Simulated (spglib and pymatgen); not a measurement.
Film: Pr3Tl5, Cmcm (No. 63), a = 10.3608 Å, b = 8.4137 Å, c = 10.6572 Å, α = β = γ = 90.00°.

Substrate: MgO, Fm-3m (No. 225), a = b = c = 4.1940 Å, α = β = γ = 90.00°; face (111).

Task: How well do low-index faces of Pr3Tl5 match MgO (111)? Give a small common cell within about 3 % in length and 1 % in angle.

Result: This is not unique; one that fits is lattice matching after Zur and McGill, cells up to 250 Å², about 3 % in length and 1 % in angle, strain as put on the film; geometry alone, chemistry at the interface ignored.

| film face | film meshes | substrate meshes | area (Å²) | side 1 (Å) | side 2 (Å) | angle (°) | strain 1 (%) | strain 2 (%) |
|---|---|---|---|---|---|---|---|---|
| (100) | none | – | – | – | – | – | – | – |
| (010) | 2 | 28 | 213.3 | 10.27 | 20.76 | 90.0 | -0.8 | -2.6 |
| (001) | 5 | 28 | 213.3 | 10.27 | 21.39 | 76.1 | -0.8 | -1.3 |
| (110) | none | – | – | – | – | – | – | – |

MgO: Structure: Materials Project mp-1265, relaxed with DFT.

Structure: Materials Project mp-1189377, relaxed with DFT. By spglib and pymatgen, symprec 0.01 Å.
